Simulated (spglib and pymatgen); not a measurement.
# RbSm(PO$_{3}$)$_{4}$ in C2/c

Space group C2/c (No. 15); a = 8.0299 Å, b = 13.0333 Å, c = 10.7447 Å, α = γ = 90.00°, β = 111.37°

```json
[
 {"atom": "Rb", "site": "4e", "symmetry": "2", "x": "0.0000", "y": "0.1926", "z": "0.7500"},
 {"atom": "Sm", "site": "4e", "symmetry": "2", "x": "0.0000", "y": "0.1227", "z": "0.2500"},
 {"atom": "P", "site": "8f", "symmetry": "1", "x": "0.2778", "y": "0.0269", "z": "0.0502"},
 {"atom": "P", "site": "8f", "symmetry": "1", "x": "0.0438", "y": "0.3366", "z": "0.4879"},
 {"atom": "O", "site": "8f", "symmetry": "1", "x": "0.0521", "y": "0.2567", "z": "0.1137"},
 {"atom": "O", "site": "8f", "symmetry": "1", "x": "0.2921", "y": "0.1920", "z": "0.3950"},
 {"atom": "O", "site": "8f", "symmetry": "1", "x": "0.3508", "y": "0.4899", "z": "0.0905"},
 {"atom": "O", "site": "8f", "symmetry": "1", "x": "0.4004", "y": "0.1254", "z": "0.0528"},
 {"atom": "O", "site": "8f", "symmetry": "1", "x": "0.0758", "y": "0.4348", "z": "0.4085"},
 {"atom": "O", "site": "8f", "symmetry": "1", "x": "0.2115", "y": "0.0423", "z": "0.1616"}
]
```

Do the factor-group analysis of the Γ-point phonons.

Point group 2/m, 36 atoms in the primitive cell, 108 modes. Γ = 26Ag + 28Bg + 26Au + 28Bu. Acoustic: Au + 2Bu. IR active: 25Au + 26Bu. Raman active: 26Ag + 28Bg. Silent: none. (Labels as in phonopy's character tables, standard setting.)

Coordinates from mp-18255 of the Materials Project (computed, not measured). (spglib and pymatgen; tolerance 0.01 Å.)
